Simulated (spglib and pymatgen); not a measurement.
Simulated powder pattern, Fe Kα, λ = 1.93735 Å (kinematic, ideal powder, no thermal factors, no anomalous dispersion; the 14 strongest lines at most, above 1 %, up to 2θ = 90°):

| 2θ (°) | I/Imax (%) |
|---|---|
| 33.28 | 6.4 |
| 41.74 | 100 |
| 51.45 | 87 |
| 65.28 | 28 |
| 68.80 | 39 |
| 69.88 | 12 |
| 78.60 | 4.4 |
| 83.81 | 15 |

Problem. To which candidate does the pattern belong?
A) TiS2, C2/m (No. 12), a = 5.9357 Å, b = 3.4270 Å, c = 11.2459 Å, α = γ = 90.00°, β = 95.54°
B) TiAl3, I4/mmm (No. 139), a = b = 3.8222 Å, c = 8.5613 Å, α = β = γ = 90.00°
C) TiSe, P6₃/mmc (No. 194), a = b = 3.4291 Å, c = 6.7651 Å, α = β = 90.00°, γ = 120.00°
D) TiC, Fm-3m (No. 225), a = b = c = 4.3314 Å, α = β = γ = 90.00°

Solution. C, TiSe, P6₃/mmc (No. 194), a = b = 3.4291 Å, c = 6.7651 Å, α = β = 90.00°, γ = 120.00°

Other candidates: TiC, DFT-relaxed, Materials Project mp-631; TiAl3, DFT-relaxed, Materials Project mp-542915; TiS2, DFT-relaxed, Materials Project mp-1062030.

Coordinates from mp-568789 of the Materials Project (computed, not measured). Worked out with spglib and pymatgen to 0.01 Å.
